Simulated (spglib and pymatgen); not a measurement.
Space group I4₁md (No. 109); a = 4.161 Å, b = 4.161 Å, c = 14.304 Å, α = 90.00°, β = 90.00°, γ = 90.00°

| atom | site | symmetry | x | y | z |
|---|---|---|---|---|---|
| La | 4a | 2mm. | 0.0000 | 0.0000 | 0.2508 |
| P | 4a | 2mm. | 0.0000 | 0.0000 | 0.8297 |
| Ir | 4a | 2mm. | 0.0000 | 0.0000 | 0.6621 |

Question: Expand the sites to the full conventional cell.

Answer: 12 atoms, in fractional coordinates:

| atom | x | y | z |
|---|---|---|---|
| La | 0.0000 | 0.0000 | 0.2508 |
| La | 0.0000 | 0.5000 | 0.5008 |
| La | 0.5000 | 0.0000 | 0.0008 |
| La | 0.5000 | 0.5000 | 0.7508 |
| P | 0.0000 | 0.0000 | 0.8297 |
| P | 0.0000 | 0.5000 | 0.0797 |
| P | 0.5000 | 0.0000 | 0.5797 |
| P | 0.5000 | 0.5000 | 0.3297 |
| Ir | 0.0000 | 0.0000 | 0.6621 |
| Ir | 0.0000 | 0.5000 | 0.9121 |
| Ir | 0.5000 | 0.0000 | 0.4121 |
| Ir | 0.5000 | 0.5000 | 0.1621 |

The structure is the DFT-relaxed one (GGA, GGA+U or r2SCAN) of Materials Project entry mp-12919. (spglib and pymatgen; tolerance 0.01 Å.)
